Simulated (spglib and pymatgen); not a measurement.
**YAl₃: one structure**

```yaml
crystal:
  lattice:
    - [3.10112, 1.79043, 6.98782]
    - [-3.10112, 1.79043, 6.98782]
    - [0.00000, -3.58086, 6.98782]
  atoms:
    - { symbol: Y, position: [0.78277, 0.78277, 0.78277] }
    - { symbol: Y, position: [0.21723, 0.21723, 0.21723] }
    - { symbol: Y, position: [0.00000, 0.00000, 0.00000] }
    - { symbol: Al, position: [0.70093, 0.70093, 0.26730] }
    - { symbol: Al, position: [0.29907, 0.29907, 0.73270] }
    - { symbol: Al, position: [0.26730, 0.70093, 0.70093] }
    - { symbol: Al, position: [0.73270, 0.29907, 0.29907] }
    - { symbol: Al, position: [0.70093, 0.26730, 0.70093] }
    - { symbol: Al, position: [0.29907, 0.73270, 0.29907] }
    - { symbol: Al, position: [0.50000, 0.50000, 0.00000] }
    - { symbol: Al, position: [0.00000, 0.50000, 0.50000] }
    - { symbol: Al, position: [0.50000, 0.00000, 0.50000] }
```

Question: Write the same structure as an XYZ file.

Answer: 
```xyz
12
Lattice="3.1011 1.7904 6.9878 -3.1011 1.7904 6.9878 0.0000 -3.5809 6.9878" Properties=species:S:1:pos:R:3 pbc="T T T"
Y      0.0000     0.0000    16.4096
Y      0.0000     0.0000     4.5539
Y      3.1011     1.7904     6.9878
Al     0.0000     1.5528    11.6638
Al     0.0000    -1.5528     9.2997
Al    -1.3447    -0.7764    11.6638
Al     1.3447     0.7764     9.2997
Al     1.3447    -0.7764    11.6638
Al    -1.3447     0.7764     9.2997
Al     0.0000     1.7904     6.9878
Al     1.5506     0.8952    13.9756
Al    -1.5506     0.8952    13.9756
```

Coordinates from mp-2451 of the Materials Project (computed, not measured). Worked out with spglib and pymatgen to 0.01 Å.
